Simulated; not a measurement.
Space group Pm-3m (No. 221); a = b = c = 3.4474 Å, α = β = γ = 90.00°

| atom | site | symmetry | x | y | z |
|---|---|---|---|---|---|
| Mg | 1a | m-3m | 0.0000 | 0.0000 | 0.0000 |
| Se | 1b | m-3m | 0.5000 | 0.5000 | 0.5000 |

**Question.** Decompose the zone-centre vibrations into irreducible representations and say which are IR or Raman active.

**Answer.** Point group m-3m, 2 atoms in the primitive cell, 6 modes. Γ = 2T1u. Acoustic: T1u. IR active: T1u. Raman active: none. Silent: none. (Labels as in phonopy's character tables, standard setting.)

Cell and atoms are relaxed ones (PBE, not spin-polarised, no dispersion term). This is a model phase: the elements were set into a structure type, and it need not exist. By spglib and pymatgen, symprec 0.01 Å.
